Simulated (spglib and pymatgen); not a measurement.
Space group I4/mmm (No. 139); a = b = 4.089 Å, c = 14.859 Å, α = β = γ = 90.00°

| atom | site | symmetry | x | y | z |
|---|---|---|---|---|---|
| Li | 4e | 4mm | 0.0000 | 0.0000 | 0.3291 |
| Ti | 4c | mmm. | 0.0000 | 0.5000 | 0.0000 |
| Sb | 4e | 4mm | 0.0000 | 0.0000 | 0.1392 |
| O | 2b | 4/mmm | 0.0000 | 0.0000 | 0.5000 |

Compute the powder pattern for neutron radiation (λ = 1.5401 Å).

Simulated powder pattern, neutron, λ = 1.5401 Å (kinematic, ideal powder, no thermal factors, coherent scattering alone; the 30 strongest lines at most, above 1 %, up to 2θ = 90°):

```
2θ (°)  I/Imax (%)       hkl
------  ----------  --------
22.53          4.1     (101)
23.93          9.2     (004)
28.27          100     (103)
30.89           46     (110)
33.21           33     (112)
37.37          8.3     (105)
39.45          2.1     (114)
44.26          2.3     (200)
48.25          4.2     (107)
48.34           22     (116)
48.99          2.4     (008)
50.93          9.3     (204)
53.35           64     (213)
59.05           41     (118)
59.27          7.6     (215)
60.40          6.7     (109)
67.54          5.0     (217)
68.13          5.9     (208)
69.73          5.8     (224)
71.75           21     (303)
73.11           22     (310)
73.79           11  (1 0 11)
74.39           17     (312)
76.87          2.7     (305)
77.87          9.5     (219)
79.68          3.8  (2 0 10)
84.36          1.9     (307)
84.42           20     (316)
84.91          4.6     (228)
88.31           33     (323)
```

Coordinates from mp-1177857 of the Materials Project (computed, not measured). By spglib and pymatgen, symprec 0.01 Å.
